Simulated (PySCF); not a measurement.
Chain-length series, n-germane fluoro/fluoro (end groups after the name). All species are isolated molecules in the gas phase. One relaxed conformer stands for each flexible species; it need not be the lowest. Strings in code marks are SMILES.

The HOMO–LUMO gap from two functionals at the same geometries (PBE-D3(BJ)/def2-SVP), both in PySCF: PBE-D3(BJ)/def2-TZVP and PBE0-D3(BJ)/def2-TZVP. 

```json
[
 {"species": "n = 1 (`[F][GeH2][F]`)", "PBE0-D3(BJ)/def2-TZVP (eV)": "9.96"},
 {"species": "n = 2 (`[GeH2]([F])[GeH2][F]` (F–Ge–Ge–F torsion 177°))", "PBE0-D3(BJ)/def2-TZVP (eV)": "7.19"},
 {"species": "n = 3 (`[F][GeH2][GeH2][GeH2][F]` (F–Ge–Ge–Ge torsion 178°, Ge–Ge–Ge–F torsion 178°))", "PBE0-D3(BJ)/def2-TZVP (eV)": "6.85"},
 {"species": "n = 4 (`[F][GeH2][GeH2][GeH2][GeH2][F]`)", "PBE0-D3(BJ)/def2-TZVP (eV)": "6.57"},
 {"species": "n = 5 (`[F][GeH2][GeH2][GeH2][GeH2][GeH2][F]`)", "PBE0-D3(BJ)/def2-TZVP (eV)": "6.18"},
 {"species": "n = 6 (`[F][GeH2][GeH2][GeH2][GeH2][GeH2][GeH2][F]`)", "PBE0-D3(BJ)/def2-TZVP (eV)": "5.92"},
 {"species": "n = 7 (`[GeH2]([GeH2][GeH2][F])[GeH2][GeH2][GeH2][GeH2][F]`)", "PBE0-D3(BJ)/def2-TZVP (eV)": "5.74"},
 {"species": "n = 8 (`[GeH2]([GeH2][GeH2][F])[GeH2][GeH2][GeH2][GeH2][GeH2][F]`)", "PBE0-D3(BJ)/def2-TZVP (eV)": "5.58"}
]
```

**Question.** What does PBE-D3(BJ)/def2-TZVP give for each?

**Answer.** 
- n = 1 (`[F][GeH2][F]`): 7.45
- n = 2 (`[GeH2]([F])[GeH2][F]` (F–Ge–Ge–F torsion 177°)): 5.07
- n = 3 (`[F][GeH2][GeH2][GeH2][F]` (F–Ge–Ge–Ge torsion 178°, Ge–Ge–Ge–F torsion 178°)): 4.87
- n = 4 (`[F][GeH2][GeH2][GeH2][GeH2][F]`): 4.68
- n = 5 (`[F][GeH2][GeH2][GeH2][GeH2][GeH2][F]`): 4.38
- n = 6 (`[F][GeH2][GeH2][GeH2][GeH2][GeH2][GeH2][F]`): 4.19
- n = 7 (`[GeH2]([GeH2][GeH2][F])[GeH2][GeH2][GeH2][GeH2][F]`): 4.05
- n = 8 (`[GeH2]([GeH2][GeH2][F])[GeH2][GeH2][GeH2][GeH2][GeH2][F]`): 3.93
Over these rows, drawn at random from the members with no instability flagged (it was tested for open shells, ions and some series alone), PBE minus PBE0-D3(BJ): mean -1.92 eV, from -2.51 eV to -1.65 eV.
